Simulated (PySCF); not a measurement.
Gas-phase reaction: 2 H3SiCCH + 2 C4H10 (n-butane) → 2 H2CSiH2 + 5 C2H4

Computed with PySCF (xtb for GFN2) and rigid-rotor harmonic-oscillator thermochemistry at 1 bar. S°(298 K) at PBE0/def2-TZVP differs from the NASA 1993 table for C4H10 (n-butane) (-9 J/mol/K); whether the harmonic model or the table's entry is off was not settled. † marks an energy on the PBE0/def2-TZVP geometry and frequencies; other levels use their own. MP2 freezes the core. 6-31G* has spherical d functions here. All species are closed-shell singlets. B3LYP is the form with VWN-RPA correlation. H2CSiH2: computed as isolated molecules; such fragments, hydroxides, amides, oligomers or adducts are transient or little studied in the gas. MP2 isn't extrapolated to the basis-set limit; its ΔH°(298 K) is 516.9 kJ in def2-SVP and 490.3 kJ in def2-TZVPP. The harmonic model lacks anharmonicity and excited electronic states, which grow with temperature; levels with a mode under 35 cm⁻¹ are left out. Internal rotation in C4H10 (n-butane) is treated as a harmonic vibration of one conformer, which makes the entropy rough.

```csv
level,"ΔE electronic, kJ","ΔH°(298 K), kJ","ΔS°(298 K), J/K","ΔG°(800 K), kJ"
B3LYP/6-31G*,459,429,450,71
GFN2-xTB,620,583,447,227
HF/def2-TZVP†,445,417,448,62
MP2/def2-SVP†,545,517,448,162
MP2/def2-TZVPP†,518,490,448,136
PBE/def2-SVP,460,431,452,72
PBE0/def2-TZVP,473,445,448,90
LDA/def2-TZVP†,534,506,448,151
ωB97X-V/def2-TZVP†,505,477,448,123
```
ΔH° is lowest at HF/def2-TZVP† and highest at GFN2-xTB. No reference value is set beside these.
